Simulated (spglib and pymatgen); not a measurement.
This cell was written in a non-standard basis with a shifted origin.

```yaml
crystal:
  lattice:
    - [7.65693, -7.99630, -6.05725]
    - [5.98826, -1.33185, 8.29130]
    - [-7.23050, -1.86943, -5.63553]
  atoms:
    - { symbol: I, position: [0.55651, 0.07147, 0.26139] }
    - { symbol: I, position: [0.31541, 0.57147, 0.99315] }
    - { symbol: I, position: [0.30911, 0.57147, 0.49481] }
    - { symbol: I, position: [0.79784, 0.57147, 0.52501] }
    - { symbol: I, position: [0.06778, 0.07147, 0.23119] }
    - { symbol: I, position: [0.55021, 0.07147, 0.76305] }
    - { symbol: Pr, position: [0.81518, 0.07147, 0.32063] }
    - { symbol: Pr, position: [0.05044, 0.57147, 0.43557] }
    - { symbol: Pr, position: [0.04226, 0.57147, 0.02992] }
    - { symbol: Pr, position: [0.26302, 0.07147, 0.74286] }
    - { symbol: Pr, position: [0.82336, 0.07147, 0.72628] }
    - { symbol: Pr, position: [0.60260, 0.57147, 0.01334] }
    - { symbol: Ru, position: [0.05245, 0.07147, 0.73550] }
    - { symbol: Ru, position: [0.81317, 0.57147, 0.02070] }
```

Task: Find the space group, the conventional cell and the occupied Wyckoff positions.

Result: Monoclinic, point group 2/m, Pearson symbol mP14; the primitive cell holds 14 atoms. Sites, in one of the equivalent choices of origin:

Space group P2₁/m (No. 11); a = 9.3560 Å, b = 4.3410 Å, c = 12.6198 Å, α = 90.00°, β = 93.05°, γ = 90.00°

```tsv
atom	site	symmetry	x	y	z
Pr	2e	m	0.3075	0.2500	0.1176
Pr	2e	m	0.1148	0.7500	0.3302
Pr	2e	m	0.9018	0.2500	0.1095
Ru	2e	m	0.1074	0.7500	0.1196
I	2e	m	0.8650	0.2500	0.3826
I	2e	m	0.3667	0.2500	0.3763
I	2e	m	0.6031	0.7500	0.1350
```

Structure: Materials Project mp-28746, relaxed with DFT. Worked out with spglib and pymatgen to 0.01 Å.
